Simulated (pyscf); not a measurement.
This saddle point was located with ωB97X-D3(BJ)/def2-SVP in PySCF.

```xyz
6

F     -0.2518     1.9838    -0.8330
C      0.2192     0.7528    -0.9081
F      1.5229     0.7710    -0.7010
Cl    -0.5829    -0.2651     0.5146
Cl    -0.1642     0.0239    -2.4475
H     -1.2008    -1.0144     1.8788
```
Charge 0, spin multiplicity 2.

Surface: doublet, charge 0. Lowest wavenumbers (cm⁻¹): 1161i, 203, 223, 263, 298.

What reaction is this the transition state of?

`[F][C]([F])([Cl])[Cl]` + `[H]` [doublet] ⇌ `[F][C]([F])[Cl]` [doublet] + `[ClH]`, an atom transfer read from left to right: C–Cl broken and Cl–H formed. At ωB97M-D3(BJ)/def2-TZVP it lies +41.5 kJ/mol from the left side and +139.8 kJ/mol from the right (each side as separated species at their lowest minima found). This is the saddle that the search found; another between the same sides may lie lower. The angle at the transferred Cl is 173°.
